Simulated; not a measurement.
**Ta2NCl2 MXene monolayer in a perpendicular field**

Aim: how the Ta2NCl2 MXene monolayer screens a field along its normal, and what the field does to its bands. A positive field points along +c.

Method: plane-wave DFT, r2SCAN-D4, built-in PAW.

### 1. The starting structure

The cell holds 5 atoms: 2 Cl, 2 Ta and 1 N. Cell: a = 3.155 Å, b = 3.155 Å, c = 43.159 Å, α = 90.0°, β = 90.0°, γ = 120.0°. Vacuum lies along c.

### 2. Relaxing the slab

The starting cell is a guess, so the in-plane lattice and the atoms are relaxed first, with the slab cut off from its images along the normal.

File input.yaml:

```yaml
crystal:
  lattice:
    - [3.15458, 0.0, 0.0]
    - [-1.57729, 2.7319464183, 0.0]
    - [0.0, 0.0, 43.158950228]
  atoms:
    - { symbol: Cl, position: [0.3333333333, 0.6666666667, 0.4298065616] }
    - { symbol: Ta, position: [0.6666666667, 0.3333333333, 0.4711597892], spin: 1.0 }
    - { symbol: "N", position: [0.0, 0.0, 0.5] }
    - { symbol: Ta, position: [0.3333333333, 0.6666666667, 0.5288402108], spin: 1.0 }
    - { symbol: Cl, position: [0.6666666667, 0.3333333333, 0.5701934384] }
  periodic: [true, true, false]
magnetization:
  spin_polarized: true
kpoints:
  mp_grid: { grid: [12, 12, 1] }
hamiltonian:
  xc: r2scan
  dispersion: d4
scf:
  occupations: { method: fermi_dirac, width: 0.05 }
  convergence: { dr2_threshold: 1.0e-09 }
relax:
  f_tol: 0.004
  max_steps: 90
  cell: {}
output:
  write_potential: true
  write_density: true
  volumetric_format: npy
```

The run is started by

```sh
$ dft run input.yaml --threads 4 --pin off --max-ram 6144MiB --backend cpu --events-out ev --progress --plain --runs-dir out
```

Numbers of over 12 decimals in the logs are rounded to 6 here.

What it wrote:

```text
Warning: relax.cell: scf.convergence.dr2_threshold = 1e-9 eV is looser than the 1.93881200483e-10 eV advised for a relaxation that steers and ends on the stress (1e-10 eV for each atom of the cell: 5, times the square of relax.cell.stress_2d_tol = 0.05 N/m over 16.1 Å (the atoms' height at the walk's start and 5 Å past either face), 3.114e-2 GPa, over a crystal's default 0.05). What an SCF threshold leaves in a stress goes as its square root, and in the free energy as the threshold itself, and one threshold admits the most on a small cell: [figures from the program's tests cut] Set scf.convergence.dr2_threshold to 1.93881200483e-10 eV or tighter. [rest of the remark cut]
Engine: dft, x86_64-unknown-linux-gnu
Pseudopotentials: kind: paw
Pseudopotential: Cl, paw, valence charge 7, recommended cutoff 500 eV (meta_gga), Cl.paw
Pseudopotential: Ta, paw, valence charge 13, recommended cutoff 500 eV (meta_gga), Ta.paw
Pseudopotential: N, paw, valence charge 5, recommended cutoff 500 eV (meta_gga), N.paw
Functional definition: r2SCAN
  parameter k0 = 0.174
  parameter k1 = 0.065
  parameter a1 = 4.9479
  exchange = r2scan_x(k0 = k0, k1 = k1, a1 = a1)
  correlation = r2scan_c
Crystal: 5 atoms, lattice volume = 371.950 Å³
Basis set: ecut = 500 eV, 9385 PW (Γ), exchange–correlation on 96×96×1280 points (64 copies of the dense FFT grid, shifted against one another)
Bands: 29, of which v1, the nominal top of the filled ones, is band 23 counted from 1 (22 counted from 0)
Symmetry: 12 space group operations
Space group: P-3m1 (ITA 164), of the structure as read, at distance tolerance 7.2e-5 Å
Magnetic group: BNS 164.85 (UNI 1315), of the structure as read, at distance tolerance 7.2e-5 Å
k-points: 19 of 144
Non-local potential: Cl, projectors of the file, l = 0: 2, l = 1: 2, l = 2: 2
Non-local potential: Ta, projectors of the file, l = 0: 3, l = 1: 2, l = 2: 2, l = 3: 1
Non-local potential: N, projectors of the file, l = 0: 2, l = 1: 2, l = 2: 1
PAW form: soft (Blöchl's): semilocal exchange-correlation on the pseudo side does not see the compensation charge
PAW frozen core: Cl, regenerated for the run's functional (the file was generated under x = pbe(κ = 0.804, μ = 0.219515), c = pbe(β = 0.066725))
PAW frozen core: Ta, regenerated for the run's functional (the file was generated under x = pbe(κ = 0.804, μ = 0.219515), c = pbe(β = 0.066725))
PAW frozen core: N, regenerated for the run's functional (the file was generated under x = pbe(κ = 0.804, μ = 0.219515), c = pbe(β = 0.066725))
PAW one-centre angular grid: Cl, 302 points (default); XC on 160 Gauss nodes
PAW one-centre angular grid: Ta, 590 points (default); XC on 160 Gauss nodes
PAW one-centre angular grid: N, 302 points (default); XC on 160 Gauss nodes
Initial density: superposition of atomic densities (neutral atoms: chi_scale 0, normalization atom)
Starting moments: Σ|m| = 2 μB on 2 of 5 sites
Initial wavefunctions: pseudopotential atomic-orbital guess
Functional: x = r2scan, c = r2scan; τ floored in thin density (d = 2e-4 eV/Å³)
SCF iter   1: F=—  HF=-22446.897763 eV  |F-HF|=—  |Δ(HF+E_count)|=         —  Δρ=2.17e-2 (↑2.17e-2 ↓1.90e-2)  dr2=1.15e1  dr2_τ=2.23e-1  dr2_m=7.97e-2  M=1.092 μB ∫|m|=1.138 μB  β_m=0.66  ethr=3.10e-3  ⟨swp⟩=16.1  Hψ=8998  notcnv=0
Mixer restart at iter 1: flushing history
preconditioner: auto → LDOS  [metal: Δε(μ)=0.022 eV  Ē_g=11.102 eV  σ=0.050 eV  W_gap=0.11  n_scr=26 (ndim 8)  ℏωp=10.4 eV  f_vac=0.775  D(μ)=3.17/eV (n_scr^D=16)]
spin=Collinear: LDOS preconditioning applied to the charge; magnetization (m = ρ↑ − ρ↓) channel mixes plain (no charge-response kernel on spin).
SCF iter   2: F=—  HF=-22446.534986 eV  |F-HF|=—  |Δ(HF+E_count)|=   3.63e-1  Δρ=1.73e-2 (↑1.73e-2 ↓1.56e-2)  dr2=7.61e0  dr2_τ=1.15e-2  dr2_m=2.02e-2  M=0.943 μB ∫|m|=0.968 μB  β_m=0.30  ethr=3.10e-3  ⟨swp⟩=2.9  Hψ=2133  notcnv=0  defer=35  κ⁻¹=1.0e0(r=1)
SCF iter   3: F=—  HF=-22445.222542 eV  |F-HF|=—  |Δ(HF+E_count)|=    1.31e0  Δρ=6.52e-3 (↑6.52e-3 ↓6.18e-3)  dr2=8.50e-1  dr2_τ=6.97e-3  dr2_m=2.59e-2  M=0.596 μB ∫|m|=0.612 μB  β_m=0.30  ethr=3.10e-3  ⟨swp⟩=4.8  Hψ=2761  notcnv=0  defer=35  κ⁻¹=5.2e-2(r=2)
SCF iter   4: F=—  HF=-22445.124109 eV  |F-HF|=—  |Δ(HF+E_count)|=   9.84e-2  Δρ=4.50e-3 (↑4.50e-3 ↓2.99e-3)  dr2=6.85e-2  dr2_τ=2.09e-3  dr2_m=2.62e-2  M=0.405 μB ∫|m|=0.443 μB  β_m=0.32  ethr=1.89e-3  ⟨swp⟩=3.7  Hψ=2415  notcnv=0  defer=28  κ⁻¹=1.3e-2(r=3)
SCF iter   5: F=—  HF=-22445.248182 eV  |F-HF|=—  |Δ(HF+E_count)|=         —  Δρ=2.24e-3 (↑2.24e-3 ↓1.11e-3)  dr2=1.66e-2  dr2_τ=3.36e-4  dr2_m=5.48e-3  M=0.284 μB ∫|m|=0.313 μB  β_m=1.00  ethr=1.52e-4  ⟨swp⟩=3.7  Hψ=2915  notcnv=0  defer=28  κ⁻¹=1.3e-2(r=3)
SCF iter   6: F=—  HF=-22445.276208 eV  |F-HF|=—  |Δ(HF+E_count)|=   2.80e-2  Δρ=1.31e-3 (↑1.31e-3 ↓9.06e-4)  dr2=8.66e-3  dr2_τ=1.94e-4  dr2_m=1.45e-3  M=0.189 μB ∫|m|=0.198 μB  β_m=0.52  ethr=3.68e-5  ⟨swp⟩=2.9  Hψ=2507  notcnv=0  defer=28  κ⁻¹=9.9e-4(r=4)
SCF iter   7: F=—  HF=-22445.284532 eV  |F-HF|=—  |Δ(HF+E_count)|=   8.32e-3  Δρ=8.46e-4 (↑7.18e-4 ↓8.46e-4)  dr2=3.19e-3  dr2_τ=4.66e-5  dr2_m=1.12e-3  M=0.089 μB ∫|m|=0.093 μB  β_m=0.30  ethr=1.92e-5  ⟨swp⟩=3.3  Hψ=2622  notcnv=0  defer=28  κ⁻¹=8.8e-5(r=5)
SCF iter   8: F=—  HF=-22445.285987 eV  |F-HF|=—  |Δ(HF+E_count)|=   1.45e-3  Δρ=2.33e-4 (↑1.32e-4 ↓2.33e-4)  dr2=1.87e-4  dr2_τ=9.14e-6  dr2_m=7.19e-5  M=-0.008 μB ∫|m|=0.014 μB  β_m=0.87  ethr=7.10e-6  ⟨swp⟩=3.2  Hψ=2510  notcnv=0  defer=28  κ⁻¹=1.1e-5(r=6)
SCF iter   9: F=—  HF=-22445.286051 eV  |F-HF|=—  |Δ(HF+E_count)|=   6.43e-5  Δρ=1.29e-4 (↑1.03e-4 ↓1.29e-4)  dr2=5.40e-5  dr2_τ=1.46e-6  dr2_m=2.26e-5  M=-0.020 μB ∫|m|=0.020 μB  β_m=1.00  ethr=4.15e-7  ⟨swp⟩=3.6  Hψ=2646  notcnv=0  defer=28  κ⁻¹=8.9e-6(r=7)
SCF iter  10: F=—  HF=-22445.286171 eV  |F-HF|=—  |Δ(HF+E_count)|=   1.20e-4  Δρ=3.94e-5 (↑3.94e-5 ↓3.81e-5)  dr2=9.17e-6  dr2_τ=1.39e-7  dr2_m=4.52e-7  M=-0.020 μB ∫|m|=0.020 μB  β_m=1.00  ethr=1.20e-7  ⟨swp⟩=3.3  Hψ=2526  notcnv=0  defer=28  κ⁻¹=1.5e-6(r=8)
SCF iter  11: F=—  HF=-22445.286183 eV  |F-HF|=—  |Δ(HF+E_count)|=   1.16e-5  Δρ=2.87e-5 (↑2.87e-5 ↓2.41e-5)  dr2=3.05e-6  dr2_τ=1.35e-7  dr2_m=1.02e-6  M=-0.015 μB ∫|m|=0.016 μB  β_m=1.00  ethr=2.04e-8  ⟨swp⟩=3.8  Hψ=2712  notcnv=0  defer=28  κ⁻¹=2.3e-7(r=8)
SCF iter  12: F=—  HF=-22445.286195 eV  |F-HF|=—  |Δ(HF+E_count)|=   1.25e-5  Δρ=2.41e-5 (↑2.41e-5 ↓1.83e-5)  dr2=9.70e-7  dr2_τ=1.21e-7  dr2_m=1.19e-6  M=-0.010 μB ∫|m|=0.010 μB  β_m=1.00  ethr=6.78e-9  ⟨swp⟩=2.6  Hψ=2140  notcnv=0  defer=28  κ⁻¹=3.6e-7(r=8)
[...]
Initial wavefunctions: pseudopotential atomic-orbital guess (no wavefunctions were taken with the density)
iter 1 solved again at ethr=7.13e-8 eV; its pass at ethr=3.10e-3 eV (dr2=3.21e-5 eV) is discarded
SCF iter   1: F=—  HF=-22445.420352 eV  |F-HF|=—  |Δ(HF+E_count)|=         —  Δρ=3.33e-5 (↑3.33e-5 ↓3.33e-5)  dr2=1.66e-6  dr2_τ=3.68e-6  dr2_m=5.67e-12  M=-0.000 μB ∫|m|=0.000 μB  β_m=0.46  ethr=7.13e-8  ⟨swp⟩=8.2  Hψ=15824  notcnv=0
preconditioner: auto → Resta (q_TF=auto, 1.940 Å⁻¹)  ε∞=2.0  [insulator: Δε(μ)=0.118 eV  Ē_g=10.620 eV  σ=0.050 eV  W_gap=0.53  n_scr=26 (ndim 8)  ℏωp=10.7 eV  f_vac=0.770  D(μ)=1.58/eV (n_scr^D=12)  ε∞_Penn≈2.0  vacuum switching on, ρ_ref=8.2e-3 e/Å³]
spin=Collinear: Resta preconditioning applied to the charge; magnetization (m = ρ↑ − ρ↓) channel mixes plain (no charge-response kernel on spin).
SCF iter   2: F=—  HF=-22445.420276 eV  |F-HF|=—  |Δ(HF+E_count)|=   7.61e-5  Δρ=2.33e-5 (↑2.33e-5 ↓2.33e-5)  dr2=7.95e-7  dr2_τ=2.64e-7  dr2_m=2.12e-12  M=-0.000 μB ∫|m|=0.000 μB  β_m=0.48  ethr=3.69e-9  ⟨swp⟩=3.5  Hψ=2689  notcnv=0  κ⁻¹=1.0e0(r=1)
SCF iter   3: F=—  HF=-22445.420277 eV  |F-HF|=—  |Δ(HF+E_count)|=   1.25e-6  Δρ=1.43e-5 (↑1.43e-5 ↓1.43e-5)  dr2=2.96e-7  dr2_τ=9.24e-8  dr2_m=4.75e-13  M=-0.000 μB ∫|m|=0.000 μB  β_m=0.33  ethr=1.77e-9  ⟨swp⟩=2.3  Hψ=1687  notcnv=0  κ⁻¹=6.8e-2(r=2)
SCF iter   4: F=—  HF=-22445.420278 eV  |F-HF|=—  |Δ(HF+E_count)|=   7.34e-7  Δρ=4.69e-6 (↑4.69e-6 ↓4.69e-6)  dr2=3.23e-8  dr2_τ=1.09e-8  dr2_m=1.32e-14  M=-0.000 μB ∫|m|=0.000 μB  β_m=0.30  ethr=6.58e-10  ⟨swp⟩=3.4  Hψ=2575  notcnv=0  κ⁻¹=2.6e-2(r=3)
SCF iter   5: F=—  HF=-22445.420278 eV  |F-HF|=—  |Δ(HF+E_count)|=   1.04e-7  Δρ=6.04e-7 (↑6.04e-7 ↓6.03e-7)  dr2=2.00e-9  dr2_τ=1.23e-10  dr2_m=4.93e-14  M=0.000 μB ∫|m|=0.000 μB  β_m=0.97  ethr=7.19e-11  ⟨swp⟩=3.1  Hψ=2645  notcnv=0  κ⁻¹=4.2e-4(r=4)
SCF iter   6: F=—  HF=-22445.420278 eV  |F-HF|=—  |Δ(HF+E_count)|=   2.52e-9  Δρ=2.90e-7 (↑2.89e-7 ↓2.90e-7)  dr2=4.17e-10  dr2_τ=1.06e-11  dr2_m=5.56e-15  M=0.000 μB ∫|m|=0.000 μB  β_m=1.00  ethr=4.44e-12  ⟨swp⟩=4.1  Hψ=2587  notcnv=0  κ⁻¹=6.5e-5(r=5)
SCF iter   7: F=-22445.420278 eV  HF=-22445.420278 eV  |F-HF|=3.64e-12  |Δ(HF+E_count)|=  6.11e-10  Δρ=9.62e-8 (↑9.62e-8 ↓9.60e-8)  dr2=5.57e-11  dr2_τ=2.31e-12  dr2_m=6.60e-16  M=0.000 μB ∫|m|=0.000 μB  ethr=1.00e-12  ⟨swp⟩=12.6  Hψ=9449  notcnv=0
the starting moments were not kept: the SCF closed with an absolute magnetisation of 2.8e-8 μB, where they sum to 2 μB in size (2 sites). That is at most 0.1 of that sum. Measured as dr2_m measures the in/out step, that magnetisation stands 6.2e-17 eV from none, at or under the dr2_threshold of 1.0e-9 eV: it is no larger than a step whose dr2_m would equal this threshold.
SCF 7 converged in 7 iterations: F = -22445.420278 eV  dr2 = 5.57e-11
relax step   7: F+E_penalty+E_count = -22445.42027793 eV  Δ(F+E_penalty+E_count) = +1.424e-3 eV  max|allowed force component| = 6.268e-4 eV/Å  Δτ_max = 0.0000 Å  P = -0.000 N/m  Ω = 347.624 Å³  fix = [c, alpha, beta]  reactions: c -0.000 N/m  stress off target by 2.01e-4 N/m on what of the cell is left free  SCF on the basis re-selected at this cell (its energy is not comparable with the rows above)  (7 SCF iters)
basis re-selected at this cell: Δ(F+E_penalty+E_count) = +1.424e-3 eV, ΔP = -0.006 N/m vs the last step (what re-selecting the basis moved, of the pressure what is left beyond the Pulay correction that the steps carried, after the strain that the cell walked since its last selection, with what the two solves' SCF thresholds leave and, on support functions, any second-order correction that the steps lacked; it is no m [...]
WARN: The output density's exchange-correlation potential varies sharply where the density is thin. Do not read a vacuum level from v_tot or v_xc, or from such a field of the output density. On a cell that repeats whose density bears no net charge and no dipole along the vacuum's axis use v_es (v_loc + v_h of the components); under efield.dipole_correction with no amplitude use v_es + v_field, which holds any externa [...]
SCF converged after 7 iterations
Stability not checked: this state was not tested for a lower state beside it, because the mixer in use, unlike msr1, does not test its closes by its own steps (another_mixer; see scf.mixing.algorithm and scf.lower_state_search)
Magnetization: 0.0000 μB (22.5000 up, 22.5000 down)
Absolute magnetization: 0.0000 μB (∫|ρ↑−ρ↓|, with the PAW one-centre terms)
Spin contamination: 0.0000 ħ² per cell (⟨S²⟩ above its minimum at these occupations)
Per-site moments (μB) at R_I (Å): [(-1.0453629388936187e-9, 1.050494), (3.864815332055391e-9, 0.916992), (-3.256761485115601e-9, 0.916992), (3.864815331052969e-9, 0.916992), (-1.0453629713211048e-9, 1.050494)]
Free energy (F): -22445.420278 eV
Harris-Foulkes:  -22445.420278 eV  (|F-HF|=3.64e-12)
Internal energy: -22445.406386 eV  (E = F + TS)
E sigma→0 (E₀):  -22445.413332 eV
Entropy (-TS):   -0.013892 eV (-2.778 meV/atom)
Fermi energy:    -3.630197 eV
--- Per-component energies (eV) ---
  E_band       = -1133.654339
  E_kinetic    = 1196.144559
  E_local      = -191694.601689  (includes V_loc(G=0)·N_el)
  E_nonlocal   = 131.363025
  E_hartree    = 95122.565109
  E_xc         = -679.383859
  E_vxc        = -801.136077  (∫ρ·V_xc dr)
  E_paw        = -18308.131822  (= ΣΔE_a)
  E_vpaw       = -251.541430  (= ΣTr[D̂ρ^β])
  E_aug_tail   = 0.000240  (compensation charges beyond the density's cutoff)
  E_vtau       = 40.986638  (kinetic-family band-sum trace: ∫τ·v_τ [+ j·A + Jᵃ·Aᵃ] dr)
  E_ewald      = 91788.866301
  E_disp       = -0.413311  (pairwise vdW)
  E_core_change = -1.814939  (= ΣΔE_core)
  E_smearing   = -0.013892  (= −TS)
  E_closure    = -0.000000  (closes the sum)
  Σ components = -22445.420278   (vs F -22445.420278, Δ=0.00e0)
--- Forces (eV/Å), atoms counted from 1 ---
  atom   1  Cl     0.00000000    -0.00000000    -0.00031359
  atom   2  Ta    -0.00000000    -0.00000000    -0.00062685
  atom   3  N      0.00000000     0.00000000     0.00000000
  atom   4  Ta     0.00000000     0.00000000     0.00062685
  atom   5  Cl    -0.00000000     0.00000000     0.00031359
  max |Σ_I F_I| component: 1.08e-19 eV/Å
--- 2D stress c σ (N/m, compression-positive) ---
       -0.000201       0.000000      -0.000000
        0.000000      -0.000201      -0.000000
       -0.000000      -0.000000      -0.000000
  P = ½ c Tr σ = -0.0002 N/m
--- Band table (eV; the first three rows and the last of 38) ---
  k-point 0 ↑: bands = [... 19 lower, -7.2534, -6.7092, -4.4254, -4.4254, -3.7818, -2.8589, -2.8589, -2.2328, ... 2 higher]
  k-point 1 ↑: bands = [... 19 lower, -7.4241, -6.5323, -4.8370, -4.2381, -3.5693, -3.0951, -2.7542, -2.0959, ... 2 higher]
  k-point 2 ↑: bands = [... 19 lower, -7.7694, -6.3326, -5.2994, -3.6906, -3.5570, -3.4347, -2.4796, -1.7466, ... 2 higher]
  k-point 18 ↓: bands = [... 19 lower, -10.3045, -4.4672, -3.6869, -3.6869, -3.4638, -1.5511, -1.5511, -0.0915, ... 2 higher]
  the weakly bound empty levels are not read free of the cell's end (no_gap_told)
--- Relaxed structure (6 steps of the walk, 6 accepted, 1 SCFs on fresh bases) ---
  F+E_penalty+E_count = -22445.42027793 eV   max|allowed force component| = 6.268e-4 eV/Å   (the final SCF, on the basis selected at the relaxed cell)
  cell:  # Å, volume = 347.6244 Å³
    - [3.049681, 0.0, 0]
    - [-1.524840, 2.641101, 0]
    - [0, 0, 43.158950228]
  atoms:
    - { symbol: Cl, position: [0.333333, 0.666667, 0.425926] }
    - { symbol: Ta, position: [0.666667, 0.333333, 0.468557] }
    - { symbol: N, position: [0, 0, 0.5] }
    - { symbol: Ta, position: [0.333333, 0.666667, 0.531443] }
    - { symbol: Cl, position: [0.666667, 0.333333, 0.574074] }
```

It took 1.8 min on 4 threads of Intel Xeon Platinum 8488C (Sapphire Rapids), shared host; peak memory 1.8 GiB; 6.9 min of CPU time.

Step by step:

```tsv
step	energy less that of the first step (eV)	largest force component (eV/Å)	volume (Å³)
1	0.0000	0.3280	371.95
2	-0.0865	0.7726	354.98
3	-0.0890	0.6528	338.00
4	-0.1316	0.2792	347.44
5	-0.1354	0.0205	347.73
6	-0.1355	0.0005	347.62
7*	-0.1341	0.0006	347.62
```

Relaxation steps marked * repeat the geometry before them on a plane-wave basis chosen anew for their cell, so energy and pressure can jump there.

The run keeps the 12 symmetry operations that it works with, so distortions that break them were not tested.

```tsv
cell as run	before	after	change
a (Å)	3.155	3.050	-3.3 %
b (Å)	3.155	3.050	-3.3 %
```

The atoms that moved most (Å, along periodic axes as changes of fractional coordinates times the final cell, across vacuum about the mean position):

```tsv
atom	dx	dy	dz	length
Cl1	0.000	0.000	-0.167	0.167
Cl5	0.000	0.000	0.167	0.167
Ta2	0.000	0.000	-0.112	0.112
Ta4	0.000	0.000	0.112	0.112
```

Final coordinates:

```xyz
5
Lattice="3.0497 0.0000 0.0000 -1.5248 2.6411 0.0000 0.0000 0.0000 43.1590" Properties=species:S:1:pos:R:3
Cl    0.0000    1.7607   18.3825
Ta    1.5248    0.8804   20.2224
N     0.0000    0.0000   21.5795
Ta    0.0000    1.7607   22.9365
Cl    1.5248    0.8804   24.7764
```

This step gave:

```yaml
energy_at_zero_smearing: -22445.4133 eV
```

The lattice constant a goes from 3.155 to 3.050 Å.

(Part 1 of 3 ends here.)

[Logs are printed without paths, hosts, clocks, repeated set-up lines and the standing remarks that a program may print on its own settings, such as how far it seeks lower states.]

[Hosts, paths, dates, database ids (printed as entryN), source tags and the programs' standing remarks are cut or masked in the printed files.]

[Maps of the electrostatic potential energy from the program leave out the sawtooth potential of an applied field or a dipole correction, so their vacuum need not be flat; planar profiles and work functions include it.]
